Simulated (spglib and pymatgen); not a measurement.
**K$_{6}$ZnBi$_{5}$: one structure**

```
CELL_PARAMETERS angstrom
      5.54326     0.00000     0.00000
      0.00000    15.38009     0.00000
      0.00000     0.00000    11.59744
ATOMIC_POSITIONS crystal
  K  0.00000 0.86830 0.06110
  K  0.00000 0.13170 0.06110
  K  0.50000 0.63170 0.93890
  K  0.50000 0.36830 0.93890
  K  0.50000 0.76820 0.31400
  K  0.50000 0.23180 0.31400
  K  0.00000 0.73180 0.68600
  K  0.00000 0.26820 0.68600
  K  0.50000 0.50000 0.60930
  K  0.00000 0.00000 0.39070
  K  0.50000 0.50000 0.25430
  K  0.00000 0.00000 0.74570
  Zn 0.00000 0.50000 0.03940
  Zn 0.50000 0.00000 0.96060
  Bi 0.00000 0.35280 0.16990
  Bi 0.00000 0.64720 0.16990
  Bi 0.50000 0.14720 0.83010
  Bi 0.50000 0.85280 0.83010
  Bi 0.00000 0.40130 0.41840
  Bi 0.00000 0.59870 0.41840
  Bi 0.50000 0.09870 0.58160
  Bi 0.50000 0.90130 0.58160
  Bi 0.00000 0.50000 0.80910
  Bi 0.50000 0.00000 0.19090
```

Problem. Compute the reciprocal basis b1, b2, b3 (a_i·b_j = 2π δ_ij).

Solution. rows in 1/Å:
```
1.1335  0.0000  0.0000
0.0000  0.4085  0.0000
0.0000  0.0000  0.5418
```

Zone volume 0.2509 Å⁻³.

Problem. How many irreducible k-points remain of a Γ-centred 8×3×4 mesh, with time reversal?

Solution. 30 of 96.

The structure is the DFT-relaxed one (GGA, GGA+U or r2SCAN) of Materials Project entry mp-1190467. Analysis: spglib and pymatgen, 0.01 Å.
